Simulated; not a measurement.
NaMg, multiplicity 2 (lowest of 2S+1 = 2, 4 at CCSD(T)/def2-TZVPP on PBE0 minima; our sources give no spin for the ground state, which may be another), most abundant isotopes (22.9898 and 23.9850 u). Constants from fifth-degree fits in 1/R to seven points on the lowest solution found; no spin–orbit coupling, no relativity up to Kr; ω_e x_e and α_e move by some per cent with the fit.

Correlated levels freeze the inner cores; with def2 sets outer-core shells near the valence are correlated too.

The values were computed with Gaussian orbitals. Values without a source in brackets are computed.

Total energies (hartree; each atom in its lowest state at that level) and vibrational constants (cm⁻¹):

```json
[
 {"level": "PBE/def2-TZVPP", "E(NaMg) at r_e": "-362.111821", "E(Na)": "-162.160437", "E(Mg)": "-199.942973", "ω_e": "116", "ω_e x_e": "1.6"},
 {"level": "B3LYP/def2-TZVPP", "E(NaMg) at r_e": "-362.386972", "E(Na)": "-162.291254", "E(Mg)": "-200.091523", "ω_e": "95", "ω_e x_e": "2.2"},
 {"level": "CCSD(T)/def2-QZVPP", "E(NaMg) at r_e": "-361.915842", "E(Na)": "-162.055741", "E(Mg)": "-199.855391", "ω_e": "96", "ω_e x_e": "2.6"},
 {"level": "CCSD(T)/def2-TZVPP", "E(NaMg) at r_e": "-361.834987", "E(Na)": "-162.022910", "E(Mg)": "-199.808696", "ω_e": "75", "ω_e x_e": "2.6"}
]
```

Question: Work out D_e and D₀ in eV.

Answer: 
D_e = E(Na) + E(Mg) − E(molecule), times 27.2114 eV; D₀ = D_e − (ω_e/2 − ω_e x_e/4)/8065.54.
- PBE/def2-TZVPP: D_e = 0.229, zero point 0.007, D₀ = 0.222 eV
- B3LYP/def2-TZVPP: D_e = 0.114, zero point 0.006, D₀ = 0.108 eV
- CCSD(T)/def2-QZVPP: D_e = 0.128, zero point 0.006, D₀ = 0.122 eV
- CCSD(T)/def2-TZVPP: D_e = 0.092, zero point 0.005, D₀ = 0.087 eV
No counterpoise correction is made.
